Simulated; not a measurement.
# Sc2NF2 MXene monolayer in a perpendicular field, part 2 of 2

Aim: how the Sc2NF2 MXene monolayer screens a field along its normal, and what the field does to its bands. A positive field points along +c.

Plane-wave DFT, PBE-D3(BJ), built-in PAW (set soft_1); PAW set soft_1.

So far. Step 2 (Relaxing the slab): The lattice constant a goes from 3.155 to 3.173 Å.

## Step 3: Atoms held, field 0

A sawtooth potential applies the field, turning back in the middle of the vacuum. With the dipole correction the typed value is the field outside the slab. The induced dipole is small, so the SCF threshold is tight.

The cell differs from the one that the last finished run ended in (c 40.180 → 22.842 Å).

File input.yaml:

```yaml
crystal:
  lattice:
    - [3.1733326851, 0.0, 0.0]
    - [-1.5866663426, 2.74818672, 0.0]
    - [0.0, 0.0, 22.8419468672]
  atoms:
    - { symbol: F, position: [0.3333333333, 0.6666666667, 0.3940119488] }
    - { symbol: Sc, position: [0.6666666667, 0.3333333333, 0.4464732809] }
    - { symbol: "N", position: [0.0, 0.0, 0.5] }
    - { symbol: Sc, position: [0.3333333333, 0.6666666667, 0.5535267191] }
    - { symbol: F, position: [0.6666666667, 0.3333333333, 0.6059880512] }
kpoints:
  mp_grid: { grid: [18, 18, 1] }
  band_path:
    path: [[0, 0, 0], [0.5, 0, 0], [0.33333333, 0.33333333, 0], [0, 0, 0]]
    npoints: 16
hamiltonian:
  xc: pbe
  dispersion: d3bj
  pseudopotentials: { kind: paw, paw: { folder: soft_1 } }
scf:
  occupations: { method: fermi_dirac, width: 0.02585 }
  convergence: { dr2_threshold: 1.0e-10 }
efield:
  axis: 3
  dipole_correction: true
  ramp_position: 0.97
  ramp_width: 0.06
  amplitude: 0
output:
  dos: { projected: true, e_range: [-6, 5] }
  write_potential: true
  write_density: true
  volumetric_format: npy
  elf: true
```

Launch:

```sh
$ dft run input.yaml --threads 2 --pin off --max-ram 3072MiB --backend cpu --events-out ev --progress --plain --runs-dir out
```

Numbers of over 12 decimals in the logs are rounded to 6 here.

Log:

```text
[...]
Crystal: 5 atoms, lattice volume = 199.203 Å³
Basis set: ecut = 420 eV, 3917 PW (Γ)
Bands: 26, of which v1, the nominal top of the filled ones, is band 21 counted from 1 (20 counted from 0)
Symmetry: 6 space group operations
k-points: 37 of 324 (time reversal used)
[...]
SCF iter   1: F=—  HF=-6286.587435 eV  |F-HF|=—  |Δ(HF+E_count)|=         —  Δρ=7.77e-2  dr2=1.68e1  ethr=3.10e-3  p=0.000 e·Å  D=1.18e-13 V/Å  ΔV_dip=-0.00 eV  dr2_dipole=2.55e-8  V_vac-E_F(+/−)=7.47/7.47 eV  ⟨swp⟩=7.5  Hψ=4722  notcnv=0
efield: sawtooth ramp at fractional position 0.9700 (set: `efield.ramp_position`, or a place that a band, a saddle search or an elastic batch's reference lends), width 0.0600; the density the first Hamiltonian is built on has a dipole p = 0.000 e·Å; the dipole correction subtracts the counter field D = 1.18e-13 V/Å, which shifts the + side's vacuum level by -0.00 eV against the − side's; the planar-averaged density in the ramp window peaks in size at 4.2e-7 e/Å³
[...]
SCF iter   2: F=—  HF=-6287.032483 eV  |F-HF|=—  |Δ(HF+E_count)|=   4.45e-1  Δρ=1.14e-1  dr2=2.55e1  ethr=3.10e-3  p=-0.000 e·Å  D=-1.05e-5 V/Å  ΔV_dip=0.00 eV  dr2_dipole=6.54e-8  V_vac-E_F(+/−)=1.86/1.86 eV  ⟨swp⟩=5.6  Hψ=2880  notcnv=0  defer=43
[...]
SCF iter  12: F=-6282.100677 eV  HF=-6282.100677 eV  |F-HF|=8.00e-11  |Δ(HF+E_count)|=  3.27e-11  Δρ=9.49e-8  dr2=7.94e-12  ethr=1.00e-12  p=-0.000 e·Å  D=-2.70e-8 V/Å  ΔV_dip=0.00 eV  dr2_dipole=1.45e-14  V_vac-E_F(+/−)=3.84/3.84 eV  ⟨swp⟩=13.1  Hψ=4313  notcnv=0
SCF 1 converged in 12 iterations: F = -6282.100677 eV  dr2 = 7.94e-12
[...]
NSCF: frozen V_eff on 49 k-points
efield: sawtooth ramp at fractional position 0.9700 (kept from the solve that this one continues, or follows in the run), width 0.0600; the density the first Hamiltonian is built on has a dipole p = -0.000 e·Å; the dipole correction subtracts the counter field D = -2.70e-8 V/Å, which shifts the + side's vacuum level by +0.00 eV against the − side's; the planar-averaged density in the ramp window peaks in size at 1.2e-6 e/Å³
WARN: The output density's exchange-correlation potential varies sharply where the density is thin. Do not read a vacuum level from v_tot or v_xc, or from such a field of the output density. On a cell that repeats whose density bears no net charge and no dipole along the vacuum's axis use v_es (v_loc + v_h of the components); under efield.dipole_correction with no amplitude use v_es + v_field, which holds any externa [...]
SCF converged after 12 iterations
Free energy (F): -6282.100677 eV
[...]
Internal energy: -6282.097446 eV  (E = F + TS)
E sigma→0 (E₀):  -6282.099061 eV
Entropy (-TS):   -0.003231 eV (-0.646 meV/atom)
Fermi energy:    0.791033 eV
Dipole field:    D = 0.000000 V/Å  (p = 0.000000 e·Å, saw-weighted, corrected)
Work function:   Φ+ = 3.8379 eV   Φ− = 3.8379 eV
Levels:          The Fermi level and band energies are counted from a zero that moves with the ramp; work functions are not
[...]
--- Band table (eV; the first three rows and the last of 37) ---
  k-point 0: bands = [... 17 lower, -3.7462, -2.7937, -2.7937, 1.7120, 1.7120, 1.8489, 2.9480, 3.0312, ... 1 higher]
  k-point 1: bands = [... 17 lower, -3.7247, -2.8842, -2.8120, 1.6315, 1.7632, 1.8638, 3.0081, 3.0390, ... 1 higher]
  k-point 2: bands = [... 17 lower, -3.6750, -3.1211, -2.8613, 1.4034, 1.9114, 1.9366, 3.0250, 3.1049, ... 1 higher]
  k-point 36: bands = [... 17 lower, -4.1615, -4.1615, -3.5639, 1.9606, 2.3444, 2.3444, 3.3599, 3.6845, ... 1 higher]
```

Run time: 9.6 s. Hardware: 2 threads of Intel Xeon 6975P-C (Granite Rapids), shared host; peak memory 0.6 GiB; 19 s of CPU time.

Reading the cycles: dr2 is the Hartree energy of the density residual (eV), the measure of convergence; HF is the Harris–Foulkes estimate of the energy, which meets the free energy F at convergence.

This step gave:

| Property | Result |
| --- | --- |
| energy at zero smearing | -6282.0991 eV |
| work function, upper face | 3.838 eV |
| dipole along the normal | 1.49e-7 e·Å |

Running mean over a fixed 2.7 Å (it still follows the layers) of the planar mean; the ramp of the sawtooth is left out. Electron's electrostatic potential energy less the Fermi level against z:

z (Å), electron's electrostatic potential energy less the Fermi level (eV) and a bar from the least value:
```
        3        3.8 ##############################
        4        3.8 ##############################
        5        3.8 ##############################
        6        3.8 ##############################
        7        3.7 ##############################
        8        0.6 #######################
        9       -5.1 ###########
       10       -9.3 #
       11      -10.0 
       12       -9.8 
       13       -9.0 ##
       14       -4.1 #############
       15        1.3 ########################
       16        3.8 ##############################
       17        3.8 ##############################
       18        3.8 ##############################
       19        3.8 ##############################
```

The density of states has structure finer than the step of the table below, so its rows give means over 0.2 eV, whole bins alone (the curve runs from -6 to 1.99 eV). Peaks (eV: height): -5.06: 7.75, -4.35: 36.5.

The density of states by energy, zero at the Fermi level; means over each step:

```
energy (eV)  density of states (states/eV a cell)
       -5.4                                     0
       -5.2                                  2.84
       -5.0                                  3.40
       -4.8                                  1.72
       -4.6                                  1.90
       -4.4                                  12.0
       -4.2                                  2.82
       -4.0                                  3.39
       -3.8                                  2.32
       -3.6                                 0.901
       -3.4                                     0
       -3.2                                     0
       -3.0                                     0
       -2.8                                     0
       -2.6                                     0
       -2.4                                     0
       -2.2                                     0
       -2.0                                     0
       -1.8                                     0
       -1.6                                     0
       -1.4                                     0
       -1.2                                     0
       -1.0                                0.0922
       -0.8                                 0.917
       -0.6                                 0.991
       -0.4                                  1.04
       -0.2                                  1.12
        0.0                                  1.22
        0.2                                  1.52
        0.4                                  1.40
        0.6                                 0.903
        0.8                                  1.81
        1.0                                  2.17
        1.2                                  1.73
        1.4                                  1.71
        1.6                                  1.52
        1.8                                  1.48
```

Projected DOS per atom over height of the atomic layer and energy from the Fermi level. Layers: F Sc N Sc F from below.

Values in states/eV, 22 rows by 5 columns, each cell a mean:
```
0.0 0.7 0.1 0.7 0.0
0.0 0.7 0.1 0.7 0.0
0.0 0.9 0.1 0.9 0.0
0.0 0.6 0.0 0.6 0.0
0.0 0.6 0.1 0.6 0.0
0.0 0.5 0.0 0.5 0.0
0.0 0.5 0.0 0.5 0.0
0.0 0.4 0.0 0.4 0.0
0.0 0.0 0.0 0.0 0.0
0.0 0.0 0.0 0.0 0.0
0.0 0.0 0.0 0.0 0.0
0.0 0.0 0.0 0.0 0.0
0.0 0.0 0.0 0.0 0.0
0.0 0.0 0.0 0.0 0.0
0.0 0.0 0.0 0.0 0.0
0.0 0.1 0.8 0.1 0.0
0.1 0.4 2.1 0.4 0.1
0.3 0.9 4.7 0.9 0.3
0.1 0.2 1.1 0.2 0.1
0.2 0.4 2.0 0.4 0.2
0.0 0.0 0.0 0.0 0.0
0.0 0.0 0.0 0.0 0.0
```
Columns: height of the atomic layer (Å) from 9 to 13.8; rows upwards: energy from the Fermi level (eV) from -5.96 to 1.96.

Electronic bands along the path, in eV, zero at the Fermi level:

```
  point  band 17  band 18  band 19  band 20  band 21  band 22  band 23  band 24
      Γ    -7.00    -4.54    -3.58    -3.58     0.92     0.92     1.06     2.16
halfway    -7.04    -4.65    -4.37    -3.81    -0.18     1.58     1.80     2.17
      M    -7.09    -5.26    -4.29    -3.92    -0.95     2.04     2.76     2.87
halfway    -7.05    -5.18    -4.41    -4.32    -0.14     2.12     2.25     2.40
      K    -7.05    -4.95    -4.95    -4.36     1.17     1.55     1.55     2.57
halfway    -7.06    -4.73    -4.37    -4.08     0.38     0.63     2.36     2.51
      Γ    -7.00    -4.54    -3.58    -3.58     0.92     0.92     1.06     2.16
```

Valence density in the ca plane at fractional y = 0.333, with atoms of Sc and F within 0.2 Å of it. It is the smooth field of the valence electrons, not physical close to the nuclei.

Ten steps, logarithmic in the rise over the least value, from '0' (0 e/Å³) to '9' (12 e/Å³), each cell a mean:
```
00000000000000000000113554222212344310000000
00000000000000000000026887321112588630000000
00000000000000000000137997411113699741000000
00000000000000000000126886321112478630000000
00000000000000000001123443222222234210000000
00000000000000000001222122333333211000000000
00000000000000000012322112333333210000000000
00000000000000000001222222333222211100000000
```
Columns run along c (16.0 Å, from fractional 0.07 to 0.77 of the cell), rows up along a (3.2 Å). Atoms in or near the plane, at fractional coordinates: Sc at (0.45, 0.67), F at (0.61, 0.67).

ELF in the ca plane at fractional y = 0.333, with atoms of Sc and F within 0.2 Å of it. It is the smooth field of the valence electrons, not physical close to the nuclei.

Ten even steps from '0' (0.00) to '9' (0.82), each cell a mean:
```
00000000000000011114652243101588741000000000
00000000000000000048666112115999973100000000
00000000000000000067137212116978973100000000
00000000000000000047776112114899963100000000
00000000000000012113542243101478631000000000
00000000000000135531014774121012100000000000
00000000000000246752126874232000000000000000
00000000000000135520013663111023210000000000
```
Columns run along c (16.0 Å, from fractional 0.12 to 0.82 of the cell), rows up along a (3.2 Å). Atoms in or near the plane, at fractional coordinates: Sc at (0.45, 0.67), F at (0.61, 0.67).

Electrostatic potential energy in the ca plane at fractional y = 0.333, with atoms of Sc and F within 0.2 Å of it. With pseudopotentials it is smooth inside the atoms' cores, unlike the true potential.

Values in eV, 5 rows by 16 columns, each cell a mean:
```
  5   5   5   5   5   5   4  -2 -26 -14  -1  -3 -14   4   5   5
  5   5   5   5   5   5   4  -5 -39 -25   0  -7 -39   1   5   5
  5   5   5   5   5   5   4  -2 -27 -14  -1  -3 -15   4   5   5
  5   5   5   5   5   5   4   1  -4  -1  -4  -9   1   4   5   5
  5   5   5   5   5   5   4   1  -3  -1  -4  -9   1   4   5   5
```
Columns run along c (16.0 Å, from fractional 0.07 to 0.77 of the cell; values clipped at the 3rd and 97th percentile), rows up along a (3.2 Å). Atoms in or near the plane, at fractional coordinates: Sc at (0.45, 0.67), F at (0.61, 0.67).

The work function of the upper face is 3.84 eV.

## Step 4: Single point, field 0.1 V/Å

input.yaml, as its differences from that of step 3:

```diff
@@ -26,7 +26,6 @@
   dipole_correction: true
-  ramp_position: 0.97
-  ramp_width: 0.06
-  amplitude: 0
+  ramp_position: 0.9343
+  ramp_width: 0.1313
+  amplitude: 0.1
 output:
-  dos: { projected: true, e_range: [-6, 5] }
   write_potential: true
@@ -34,2 +33 @@
   volumetric_format: npy
-  elf: true
```

Log:

```text
[...]
Crystal: 5 atoms, lattice volume = 199.203 Å³
Basis set: ecut = 420 eV, 3917 PW (Γ)
Bands: 26, of which v1, the nominal top of the filled ones, is band 21 counted from 1 (20 counted from 0)
Symmetry: 6 space group operations
k-points: 37 of 324 (time reversal used)
[...]
k-point 0: bands = [... 17 lower, -3.7462, -2.7937, -2.7937, 1.7119, 1.7119, 1.8488, 2.9095, 3.0540, ... 1 higher]
  k-point 1: bands = [... 17 lower, -3.7247, -2.8843, -2.8121, 1.6314, 1.7631, 1.8637, 2.9602, 3.0714, ... 1 higher]
  k-point 2: bands = [... 17 lower, -3.6749, -3.1211, -2.8613, 1.4033, 1.9113, 1.9365, 3.0071, 3.1098, ... 1 higher]
  k-point 36: bands = [... 17 lower, -4.1619, -4.1612, -3.5640, 1.9604, 2.3438, 2.3447, 3.3599, 3.6816, ... 1 higher]
[key lines of the parts left out:]
SCF converged after 12 iterations
Free energy (F): -6282.101873 eV
Fermi energy:    0.790927 eV
Dipole field:    D = 0.021737 V/Å  (p = 0.023929 e·Å, saw-weighted, corrected)
```

The job ended after 9.1 s (2 threads; peak memory 0.55 GiB; 18 s of CPU time).

The dipole is 0.0239 e·Å.

## Step 5: Atoms held, field -0.1 V/Å

input.yaml, as its differences from that of step 4:

```diff
@@ -28,3 +28,3 @@
   ramp_width: 0.1313
-  amplitude: 0.1
+  amplitude: -0.1
 output:
```

Log:

```text
[...]
Crystal: 5 atoms, lattice volume = 199.203 Å³
Basis set: ecut = 420 eV, 3917 PW (Γ)
Bands: 26, of which v1, the nominal top of the filled ones, is band 21 counted from 1 (20 counted from 0)
Symmetry: 6 space group operations
k-points: 37 of 324 (time reversal used)
[...]
k-point 0: bands = [... 17 lower, -3.7463, -2.7939, -2.7939, 1.7117, 1.7117, 1.8486, 2.9093, 3.0538, ... 1 higher]
  k-point 1: bands = [... 17 lower, -3.7248, -2.8845, -2.8122, 1.6312, 1.7630, 1.8635, 2.9600, 3.0713, ... 1 higher]
  k-point 2: bands = [... 17 lower, -3.6751, -3.1213, -2.8615, 1.4031, 1.9111, 1.9363, 3.0069, 3.1096, ... 1 higher]
  k-point 36: bands = [... 17 lower, -4.1621, -4.1614, -3.5642, 1.9602, 2.3436, 2.3446, 3.3597, 3.6814, ... 1 higher]
[key lines of the parts left out:]
SCF converged after 12 iterations
Free energy (F): -6282.101873 eV
Fermi energy:    0.790748 eV
Dipole field:    D = -0.021736 V/Å  (p = -0.023929 e·Å, saw-weighted, corrected)
```

Run time: 9.6 s. Hardware: 2 threads; peak memory 0.53 GiB; 19 s of CPU time.

The dipole is -0.0239 e·Å.

## Step 6: Response, atoms held

This step: plane-wave DFT, PBE-D3(BJ), built-in PAW (set soft_1); response to a field along the normal, atoms held; PAW set soft_1.

The dipoles give the slope, and the difference of two potentials shows where the field is screened.

This step gave:

```
equivalent conductor thickness p/(ε₀AE) : 4.965 Å
distance between the outer atoms        : 4.842 Å
```

Dipole of the cell against applied field:

```
applied field (V/Å)  dipole of the cell (e·Å)
            -0.1000                   -0.0239
             0.0000                    1.5e-7
             0.1000                    0.0239
```

Local field over the applied field, running mean. From the potentials at -0.1 and 0.1 V/Å; running mean over 2.5 Å. Table of local field over applied field by z:

```
z (Å)  local field over applied field
  4.5                           1.000
  5.0                           1.000
  5.5                           0.999
  6.0                           0.996
  6.5                           0.985
  7.0                           0.950
  7.5                           0.867
  8.0                           0.749
  8.5                           0.612
  9.0                           0.467
  9.5                           0.321
 10.0                           0.208
 10.5                           0.128
 11.0                          0.0756
 11.5                          0.0581
 12.0                          0.0895
 12.5                           0.150
 13.0                           0.239
 13.5                           0.365
 14.0                           0.514
 14.5                           0.656
 15.0                           0.789
 15.5                           0.898
 16.0                           0.965
 16.5                           0.990
 17.0                           0.997
 17.5                           0.999
 18.0                           1.000
 18.5                           1.000
```

Electrons, planar mean, per unit field. Table of induced electron density by z:

```
z (Å)  induced electron density (e/Å³ per V/Å)
 4.14                                   4.8e-8
 4.57                                   2.4e-7
 5.00                                   7.0e-7
 5.28                                   1.6e-6
 5.71                                   5.6e-6
 6.14                                   1.9e-5
 6.57                                   6.3e-5
 6.85                                   1.4e-4
 7.28                                   4.1e-4
 7.71                                  0.00113
 8.14                                  0.00256
 8.42                                  0.00322
 8.85                                  0.00121
 9.28                                  0.00134
 9.71                                   5.2e-4
 9.99                                  0.00149
10.42                                  0.00118
10.85                                   8.5e-4
11.28                                  -4.4e-5
11.56                                   4.4e-5
11.99                                  -8.5e-4
12.42                                 -0.00118
12.85                                 -0.00149
13.13                                  -5.2e-4
13.56                                 -0.00134
13.99                                 -0.00120
14.42                                 -0.00322
14.70                                 -0.00256
15.13                                 -0.00113
15.56                                  -4.1e-4
15.99                                  -1.4e-4
16.27                                  -6.3e-5
16.70                                  -1.9e-5
17.13                                  -5.6e-6
17.56                                  -1.6e-6
17.85                                  -7.0e-7
18.27                                  -2.4e-7
18.70                                  -4.8e-8
```

By hand: between -0.1 and 0.1 V/Å the dipole changes by 0.04786 e·Å, a slope of 0.2393 e·Å²/V. A perfect conductor of thickness t has p = ε₀AEt, so t = 180.95 × 0.2393 / 8.721 = 4.97 Å (e/ε₀ = 180.95 V·Å, A in Å²).

The induced dipole is that of a conductor 4.97 Å thick.

## Step 7: Summary of results

```yaml
gap_without_field: none
work_function_upper_face: 3.84 eV
equivalent_conductor_thickness_atoms_held: 4.97 Å
```

What this shows: The induced dipole equals that of a perfect conductor 4.97 Å thick, while the outer atoms lie 4.84 Å apart. There is no gap over 0.03 eV, with or without the field. The first relaxation ran with spin and lost its moment, and the later runs have none; other magnetic states were not tried. The MXene's terminations sit over the metal atoms of its far layer; the site over carbon or nitrogen, which some compounds prefer, was not run.

[Logs are printed without paths, hosts, clocks, repeated set-up lines and the standing remarks that a program may print on its own settings, such as how far it seeks lower states.]

[Hosts, paths, dates, database ids (printed as entryN), source tags and the programs' standing remarks are cut or masked in the printed files.]

[Maps of the electrostatic potential energy from the program leave out the sawtooth potential of an applied field or a dipole correction, so their vacuum need not be flat; planar profiles and work functions include it.]
